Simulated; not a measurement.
System: sum formula GeHBrF, net charge -1, singlet state. It need not be the lowest isomer of its formula. Whether it binds its extra electron was not tested at this geometry. 
Geometry from a B3LYP-D3(BJ)/def2-TZVP optimisation:
```
Ge
F 1 1.8372
H 1 1.6320 2 93.94
Br 1 2.5870 3 91.46 2 -98.99
```
Charge -1, spin multiplicity 1.

Total electronic energies in hartree. Valence correlation only, unless marked. No spin-orbit coupling. Frozen are the shells of the preceding noble gas and the d and f shells that filled before the atom's block. Non-relativistic. CBS(X,Y): correlation extrapolated as X^-3; Hartree-Fock from the larger set. [CCSD(T)-MP2]/basis is that difference in the basis named.

| level | program | energy (Eh) |
|---|---|---|
| HF/6-31G* | unnamed code | -4747.31690 |
| B97M-V/def2-TZVPD | unnamed code | -4750.90496 |
| BHLYP-D3(BJ)/def2-TZVPD | unnamed code + dftd3 | ? |
| B2PLYP-D3(BJ)/def2-TZVPD | unnamed code + dftd3 | ? |
| RI-MP2/cc-pVTZ | unnamed code | -4748.57992 |
| RI-MP2/cc-pVQZ | unnamed code | -4748.65183 |
| SCS-MP2/STO-3G | unnamed code | -4695.00892 |
| CCSD/aug-cc-pVDZ | unnamed code | -4748.34317 |
| RI-MP2/CBS(aug-cc-pVTZ,aug-cc-pVQZ)+[CCSD(T)-MP2]/aug-cc-pVTZ | unnamed code | -4748.7411 |

### Question
Fill in the missing entries.

### Answer

- BHLYP-D3(BJ)/def2-TZVPD, energy (Eh): -4751.73291
- B2PLYP-D3(BJ)/def2-TZVPD, energy (Eh): -4750.91628
